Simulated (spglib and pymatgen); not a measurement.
## KNiCl3: a form to analyse

Space group P6₃cm (No. 185); a = b = 11.8083 Å, c = 5.9218 Å, α = β = 90.00°, γ = 120.00°

| atom | site | symmetry | x | y | z |
|---|---|---|---|---|---|
| K | 6c | ..m | 0.3346 | 0.3346 | 0.3300 |
| Ni | 2a | 3.m | 0.0000 | 0.0000 | 0.0084 |
| Ni | 4b | 3.. | 0.3333 | 0.6667 | 0.1315 |
| Cl | 12d | 1 | 0.1738 | 0.5063 | 0.3831 |
| Cl | 6c | ..m | 0.1600 | 0.1600 | 0.7555 |

Primitive lattice vectors (Å):
```
11.8083   0.0000   0.0000
-5.9041  10.2263   0.0000
 0.0000   0.0000   5.9218
```

### Question
Give the reciprocal lattice vectors (with 2π) and the volume of the Brillouin zone.

### Answer
rows in 1/Å:
```
0.5321  0.3072  0.0000
0.0000  0.6144  0.0000
0.0000  0.0000  1.0610
```

Zone volume 0.3469 Å⁻³.

### Question
Reduce the Γ-centred 5×5×8 Monkhorst–Pack mesh by symmetry and time reversal: how many points are left?

### Answer
25 of 200.

Coordinates from mp-27366 of the Materials Project (computed, not measured). Analysis: spglib and pymatgen, 0.01 Å.
